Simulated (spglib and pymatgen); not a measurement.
# AlNi2: one structure

An unreduced description of a crystal follows.

```yaml
crystal:
  lattice:
    - [-1.05671, -3.72215, -5.69271]
    - [-4.68330, 1.94621, 3.75811]
    - [4.32970, 1.47569, -1.76857]
  atoms:
    - { symbol: Al, position: [0.41758, 0.27514, 0.59562] }
    - { symbol: Al, position: [0.75091, 0.27514, 0.97536] }
    - { symbol: Ni, position: [0.08425, 0.27514, 0.78549] }
    - { symbol: Ni, position: [0.41758, 0.27514, 0.10038] }
    - { symbol: Ni, position: [0.08425, 0.27514, 0.28549] }
    - { symbol: Ni, position: [0.75091, 0.27514, 0.47060] }
```

Problem. Find the space group, the conventional cell and the occupied Wyckoff positions.

Solution. Trigonal, point group -3m, Pearson symbol hP6; the primitive cell holds 6 atoms. Sites, in one of the equivalent choices of origin:

Space group P-3m1 (No. 164); a = 3.9740 Å, b = 3.9740 Å, c = 4.9043 Å, α = 90.00°, β = 90.00°, γ = 120.00°

| atom | site | symmetry | x | y | z |
|---|---|---|---|---|---|
| Al | 2d | 3m. | 0.3333 | 0.6667 | 0.1899 |
| Ni | 2d | 3m. | 0.6667 | 0.3333 | 0.3149 |
| Ni | 1b | -3m. | 0.0000 | 0.0000 | 0.5000 |
| Ni | 1a | -3m. | 0.0000 | 0.0000 | 0.0000 |

Structure: Materials Project mp-1025044, relaxed with DFT. Worked out with spglib and pymatgen to 0.01 Å.
